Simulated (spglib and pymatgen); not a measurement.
Simulated powder pattern, Cu Kα1, λ = 1.54056 Å (kinematic, ideal powder, no thermal factors, no anomalous dispersion; the 14 strongest lines at most, above 1 %, up to 2θ = 90°):

```
2θ (°)  I/Imax (%)
------  ----------
12.46           59
28.54           31
36.12          100
38.00           23
45.08          100
46.36           11
46.95           12
52.16          7.6
58.32           21
59.07           23
60.39           34
76.62          8.8
77.29           20
83.20           15
```

Which structure gives this pattern?
A. SrGe3Pt, I4mm (No. 107), a = b = 4.5132 Å, c = 10.1216 Å, α = β = γ = 90.00°
B. SrNi3Ge2, P6₃/mmc (No. 194), a = b = 4.0190 Å, c = 14.1963 Å, α = β = 90.00°, γ = 120.00°
C. SrNiGe, Pnma (No. 62), a = 5.7454 Å, b = 4.1865 Å, c = 11.4001 Å, α = β = γ = 90.00°
D. SrSi3Ni, I4mm (No. 107), a = b = 4.1723 Å, c = 9.7816 Å, α = β = γ = 90.00°

B, SrNi3Ge2, P6₃/mmc (No. 194), a = b = 4.0190 Å, c = 14.1963 Å, α = β = 90.00°, γ = 120.00°

Other candidates: SrGe3Pt, DFT-relaxed, Materials Project mp-1068239; SrNiGe, DFT-relaxed, Materials Project mp-1102589; SrSi3Ni, DFT-relaxed, Materials Project mp-1069139.

Structure: Materials Project mp-12521, relaxed with DFT. Analysis: spglib and pymatgen, 0.01 Å.
